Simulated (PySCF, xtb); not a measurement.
SiH2I2, SMILES I[SiH2]I.

GFN2-xTB run with xtb at its own geometry gives an orbital gap of 5.09 eV and a dipole moment of 5.03 D.

The structure is a stationary point at PBE0-D3(BJ)/def2-SVP. The isomer is the one that the SMILES or the coordinates give; other isomers of the formula were not compared. The def2 effective core potentials stand for the cores of I; spin–orbit coupling is left out.

Problem. What does M06-2X/def2-TZVPD (PySCF) give? (Estimate from the structure and the level; the computed values follow.)

Solution. gap 7.95 eV (levels -8.86 and -0.90 eV), dipole 0.99 D.
